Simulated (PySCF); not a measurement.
C2H9NSn, SMILES [SnH3][N](C)C. Atoms are numbered in the order given.

```xyz
13

Sn     0.8197     0.0064     0.0000
N     -1.2234    -0.2654     0.0000
C     -1.9546     0.0514     1.2079
C     -1.9546     0.0514    -1.2079
H      1.2786     1.6770     0.0000
H      1.3853    -0.7580     1.4299
H      1.3853    -0.7580    -1.4299
H     -2.9182    -0.4953     1.2276
H     -2.2000     1.1321     1.3217
H     -1.3898    -0.2575     2.1028
H     -2.2000     1.1321    -1.3217
H     -2.9182    -0.4953    -1.2276
H     -1.3898    -0.2575    -2.1028
```

Geometry: B3LYP-D3(BJ)/def2-SVP. The structure was generated by enumeration; whether it is a known compound was not checked. The def2 effective core potentials stand for the cores of Sn; spin–orbit coupling is left out.

Computed with IEF-PCM-PBE0/def2-SVP (PySCF).

The values are the electrostatic part of the solvation free energy, E(continuum) − E(gas) at the gas-phase geometry, in a cavity of scaled van der Waals radii (PySCF's table); cavitation and dispersion terms are not included. A continuum can't describe solvent molecules that bind to the metal. In vacuum the orbital gap is 6.10 eV. The dipole moment in vacuum is 0.41 D.

Question: Estimate the values in water (ε = 78.36), tetrahydrofuran (ε = 7.43), diethylether (ε = 4.24). (Estimate from the structure and the level; the computed values follow.)

Answer: 
```json
[
 {"solvent": "water", "ε": "78.36", "ΔG(elec) (kcal/mol)": "-1.5", "dipole (D)": "0.60", "gap (eV)": "6.23"},
 {"solvent": "tetrahydrofuran", "ε": "7.43", "ΔG(elec) (kcal/mol)": "-1.1", "dipole (D)": "0.54", "gap (eV)": "6.20"},
 {"solvent": "diethylether", "ε": "4.24", "ΔG(elec) (kcal/mol)": "-0.9", "dipole (D)": "0.51", "gap (eV)": "6.18"}
]
```
